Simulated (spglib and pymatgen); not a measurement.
**Sr(AsO$_{3}$)$_{2}$ in P-31m**

Space group P-31m (No. 162); a = 4.8785 Å, b = 4.8785 Å, c = 5.4511 Å, α = 90.00°, β = 90.00°, γ = 120.00°

```json
[
 {"atom": "Sr", "site": "1a", "symmetry": "-3.m", "x": "0.0000", "y": "0.0000", "z": "0.0000"},
 {"atom": "As", "site": "2d", "symmetry": "3.2", "x": "0.3333", "y": "0.6667", "z": "0.5000"},
 {"atom": "O", "site": "6k", "symmetry": "..m", "x": "0.3835", "y": "0.3835", "z": "0.6906"}
]
```

Question: Generate every atomic position in the conventional cell.

Answer: 9 atoms, in fractional coordinates:

```csv
atom,x,y,z
Sr,0.0000,0.0000,0.0000
As,0.3333,0.6667,0.5000
As,0.6667,0.3333,0.5000
O,0.0000,0.3835,0.3094
O,0.0000,0.6165,0.6906
O,0.3835,0.0000,0.3094
O,0.3835,0.3835,0.6906
O,0.6165,0.0000,0.6906
O,0.6165,0.6165,0.3094
```

The structure is the DFT-relaxed one (GGA, GGA+U or r2SCAN) of Materials Project entry mp-754118. By spglib and pymatgen, symprec 0.01 Å.
